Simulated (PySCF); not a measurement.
Mean harmonic wavenumber (cm⁻¹) of eight silicon and germanium compounds: PBE-D3(BJ) beside PBE0-D3(BJ), computed with PySCF for isolated molecules in the bases named; differences from unrounded values. The eight are the first of their class met in an unordered collection, after screening for sound electronic states; none was chosen by its value. Each level has its own optimised geometry.

| molecule | basis | PBE0-D3(BJ) | PBE-D3(BJ) | difference |
|---|---|---|---|---|
| CH7NOSi2, SMILES [SiH2]1CN[SiH2]O1 | def2-SVP | 1226 | 1181 | -45 |
| ClF2H3Si2, SMILES F[SiH](F)[SiH2]Cl | def2-SVP | 832 | [?] | [?] |
| CH₈F₂Si₃, SMILES FC[SiH2][Si@@H](F)[SiH3] | def2-SVP | 1028 | 992 | -36 |
| ClF2H3SSi2, SMILES [SiH2](S[SiH](F)F)Cl | def2-SVP | 777 | 749 | -29 |
| C₃H₄ClNSi, SMILES Cl[Si@@H]1C=CN=C1 | def2-SVP | 1183 | [?] | [?] |
| Ge(H)2(Me)(vinyl) (C3H8Ge), SMILES C=[CH][GeH2][CH3] | def2-SVP | 1384 | 1338 | -46 |
| C₃H₆O₂Si, SMILES C[C@H]1O[SiH2]C1=O | def2-SVP | 1252 | 1202 | -50 |
| CH8ClNSi3, SMILES [SiH2]1[Si@@](N)(C[SiH2]1)Cl | def2-SVP | 1095 | [?] | [?] |

Problem. Fill in the missing entries. (Estimate from the structure and the level; the computed values follow.)

Solution. 
- ClF2H3Si2, SMILES F[SiH](F)[SiH2]Cl, PBE-D3(BJ): 801
- ClF2H3Si2, SMILES F[SiH](F)[SiH2]Cl, difference: -31
- C₃H₄ClNSi, SMILES Cl[Si@@H]1C=CN=C1, PBE-D3(BJ): 1136
- C₃H₄ClNSi, SMILES Cl[Si@@H]1C=CN=C1, difference: -47
- CH8ClNSi3, SMILES [SiH2]1[Si@@](N)(C[SiH2]1)Cl, PBE-D3(BJ): 1059
- CH8ClNSi3, SMILES [SiH2]1[Si@@](N)(C[SiH2]1)Cl, difference: -36

PBE-D3(BJ) lies below PBE0-D3(BJ) in 8 and above it in 0 of the eight; the mean signed difference is -40 and the largest -50 cm⁻¹.
